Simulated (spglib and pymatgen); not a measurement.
**In$_{6}$S$_{7}$ structure problem**

```yaml
crystal:
  lattice:
    - [9.16065, 0.00000, 0.00000]
    - [0.00000, 3.90708, 0.00000]
    - [-3.59903, 0.00000, 17.02473]
  atoms:
    - { symbol: In, position: [0.81625, 0.75000, 0.18830] }
    - { symbol: In, position: [0.18375, 0.25000, 0.81170] }
    - { symbol: In, position: [0.93181, 0.25000, 0.87753] }
    - { symbol: In, position: [0.06819, 0.75000, 0.12247] }
    - { symbol: In, position: [0.02404, 0.75000, 0.60339] }
    - { symbol: In, position: [0.97596, 0.25000, 0.39661] }
    - { symbol: In, position: [0.32730, 0.75000, 0.46851] }
    - { symbol: In, position: [0.67270, 0.25000, 0.53149] }
    - { symbol: In, position: [0.35489, 0.25000, 0.04636] }
    - { symbol: In, position: [0.64511, 0.75000, 0.95364] }
    - { symbol: In, position: [0.46809, 0.75000, 0.27599] }
    - { symbol: In, position: [0.53191, 0.25000, 0.72401] }
    - { symbol: S, position: [0.24637, 0.25000, 0.17466] }
    - { symbol: S, position: [0.75363, 0.75000, 0.82534] }
    - { symbol: S, position: [0.46384, 0.25000, 0.41062] }
    - { symbol: S, position: [0.53616, 0.75000, 0.58938] }
    - { symbol: S, position: [0.44256, 0.25000, 0.91017] }
    - { symbol: S, position: [0.55744, 0.75000, 0.08983] }
    - { symbol: S, position: [0.76050, 0.25000, 0.27200] }
    - { symbol: S, position: [0.23950, 0.75000, 0.72800] }
    - { symbol: S, position: [0.83412, 0.25000, 0.00386] }
    - { symbol: S, position: [0.16588, 0.75000, 0.99614] }
    - { symbol: S, position: [0.88381, 0.25000, 0.65165] }
    - { symbol: S, position: [0.11619, 0.75000, 0.34835] }
    - { symbol: S, position: [0.83137, 0.75000, 0.46776] }
    - { symbol: S, position: [0.16863, 0.25000, 0.53224] }
```

### Question
Write the same structure as an XYZ file.

### Answer

```xyz
26
Lattice="9.1606 0.0000 0.0000 0.0000 3.9071 0.0000 -3.5990 0.0000 17.0247" Properties=species:S:1:pos:R:3 pbc="T T T"
In     6.7997     2.9303     3.2058
In    -1.2381     0.9768    13.8190
In     5.3777     0.9768    14.9397
In     0.1839     2.9303     2.0850
In    -1.9514     2.9303    10.2726
In     7.5130     0.9768     6.7522
In     1.3121     2.9303     7.9763
In     4.2495     0.9768     9.0485
In     3.0842     0.9768     0.7893
In     2.4774     2.9303    16.2355
In     3.2947     2.9303     4.6987
In     2.2669     0.9768    12.3261
S      1.6283     0.9768     2.9735
S      3.9333     2.9303    14.0512
S      2.7712     0.9768     6.9907
S      2.7904     2.9303    10.0340
S      0.7784     0.9768    15.4954
S      4.7832     2.9303     1.5293
S      5.9877     0.9768     4.6307
S     -0.4261     2.9303    12.3940
S      7.6272     0.9768     0.0657
S     -2.0656     2.9303    16.9590
S      5.7510     0.9768    11.0942
S     -0.1893     2.9303     5.9306
S      5.9324     2.9303     7.9635
S     -0.3708     0.9768     9.0612
```

Structure: Materials Project mp-555853, relaxed with DFT. Analysis: spglib and pymatgen, 0.01 Å.
